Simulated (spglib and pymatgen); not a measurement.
Space group C2 (No. 5); a = 8.0624 Å, b = 10.6353 Å, c = 5.7348 Å, α = γ = 90.00°, β = 133.63°

```tsv
atom	site	symmetry	x	y	z
Cd	2a	2	0.0000	0.0037	0.0000
Ga	2b	2	0.5000	0.2458	0.5000
Ga	2a	2	0.0000	0.5047	0.0000
Se	4c	1	0.2237	0.3630	0.4657
S	4c	1	0.2794	0.1350	0.0199
```

Question: Generate every atomic position in the conventional cell.

Answer: 14 atoms, in fractional coordinates:

| atom | x | y | z |
|---|---|---|---|
| Cd | 0.0000 | 0.0037 | 0.0000 |
| Cd | 0.5000 | 0.5037 | 0.0000 |
| Ga | 0.0000 | 0.7458 | 0.5000 |
| Ga | 0.5000 | 0.2458 | 0.5000 |
| Ga | 0.0000 | 0.5047 | 0.0000 |
| Ga | 0.5000 | 0.0047 | 0.0000 |
| Se | 0.2237 | 0.3630 | 0.4657 |
| Se | 0.2763 | 0.8630 | 0.5343 |
| Se | 0.7237 | 0.8630 | 0.4657 |
| Se | 0.7763 | 0.3630 | 0.5343 |
| S | 0.2206 | 0.6350 | 0.9801 |
| S | 0.2794 | 0.1350 | 0.0199 |
| S | 0.7206 | 0.1350 | 0.9801 |
| S | 0.7794 | 0.6350 | 0.0199 |

Coordinates from mp-1226810 of the Materials Project (computed, not measured). Analysis: spglib and pymatgen, 0.01 Å.
